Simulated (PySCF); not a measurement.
Gas-phase reaction: 3 GeH3 → Ge3H8 + H

Method: PySCF energies plus ideal-gas RRHO corrections (1 bar). † marks an energy on the PBE0/def2-TZVP geometry and frequencies; other levels use their own. MP2 and CCSD(T) freeze the core. 6-31G* has spherical d functions here. Open shells (unrestricted): GeH3 (multiplicity 2), H (multiplicity 2); the rest are closed-shell singlets. Ge: all electrons, no relativistic terms. GeH3: computed as isolated molecules; such fragments, hydroxides, amides, oligomers or adducts are transient or little studied in the gas. MP2 isn't extrapolated to the basis-set limit. CCSD(T) isn't extrapolated to the basis-set limit.

| level | ΔH°(298 K), kJ |
|---|---|
| BLYP/def2-TZVP† | -189 |
| CCSD(T)/def2-SVP† | [?] |
| HF/6-31G* | -151 |
| MP2/def2-SVP† | [?] |
| PBE/def2-TZVP† | -231 |
| PBE0/def2-QZVP† | [?] |
| r2SCAN/def2-TZVP† | -218 |
| LDA/def2-TZVP† | -285 |
| ωB97M-V/def2-TZVP† | [?] |

**Question.** Fill in the missing entries.

**Answer.** 
- CCSD(T)/def2-SVP†, ΔH°(298 K), kJ: -211
- MP2/def2-SVP†, ΔH°(298 K), kJ: -231
- PBE0/def2-QZVP†, ΔH°(298 K), kJ: -227
- ωB97M-V/def2-TZVP†, ΔH°(298 K), kJ: -230
